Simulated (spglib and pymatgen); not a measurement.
Space group R-3m, hexagonal axes (No. 166); a = b = 4.406 Å, c = 24.377 Å, α = β = 90.00°, γ = 120.00°

```tsv
atom	site	symmetry	x	y	z
Tm	3b	-3m	0.0000	0.0000	0.5000
Tl	3a	-3m	0.0000	0.0000	0.0000
Te	6c	3m	0.0000	0.0000	0.2366
```

Task: How many optical modes are there at Γ, of which symmetry, and which show in IR and Raman spectra?

Result: Point group -3m, 4 atoms in the primitive cell, 12 modes. Γ = A1g + Eg + 3A2u + 3Eu. Acoustic: A2u + Eu. IR active: 2A2u + 2Eu. Raman active: A1g + Eg. Silent: none. (Labels as in phonopy's character tables, standard setting.)

Structure: Materials Project mp-1008561, relaxed with DFT. Analysis: spglib and pymatgen, 0.01 Å.
